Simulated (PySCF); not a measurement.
Gas-phase reaction: 5 N + 3 CH3 ⇌ 3 HCN + 2 NH3

Method: PySCF energies (xtb for GFN2) plus ideal-gas RRHO corrections (1 bar). Table values come from the NASA 1993 polynomials. † marks an energy on the PBE0/def2-TZVP geometry and frequencies; other levels use their own. CCSD(T) freezes the core. Open shells (unrestricted): N (multiplicity 4), CH3 (multiplicity 2); the rest are closed-shell singlets. GFN2 has no spin-polarisation term. CCSD(T) isn't extrapolated to the basis-set limit; its ΔH°(298 K) is -2209.3 kJ in def2-SVP and -2351.7 kJ in def2-TZVPP. The harmonic model lacks anharmonicity and excited electronic states, which grow with temperature; levels with a mode under 35 cm⁻¹ are left out.

log10 K (1 bar standard state):

```tsv
T (K)	table	BLYP/def2-TZVP†	CCSD(T)/def2-TZVPP†	GFN2-xTB
500	241.3	253.2	226.5	426.3
800	143.3	150.6	133.9	258.7
1800	52.2	55.1	47.7	103.1
2000	44.9	47.4	40.8	90.6
2500	31.8	33.6	28.3	68.1
```
Ten kJ in ΔG° is worth 1.04 decades in K at 500 K and 0.21 at 2500 K.
